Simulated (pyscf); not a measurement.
Thermochemistry of product channels of H₂N–AlH₂ + H• on the doublet surface, in eV, from ωB97M-D3(BJ)/def2-TZVP energies (ideal gas, 1 atm, RRHO with modes under 100 cm⁻¹ raised to 100, one conformer, R ln 2 for rigid chiral ones). Structures and frequencies: ωB97X-D3(BJ)/def2-SVP in PySCF.

```tsv
products	ΔE	ΔH(298 K)	ΔG(600 K)	ΔG(1200 K)
[HN–AlH₂]• + H₂	+0.57	+0.49	+0.35	+0.20
[H₂N–AlH]• + H₂	-0.74	-0.66	-0.80	-0.90
NH [triplet] + AlH₂• + H₂	+4.56	+4.34	+3.34	+2.36
```

These are energies of the channels, which say nothing of barriers.
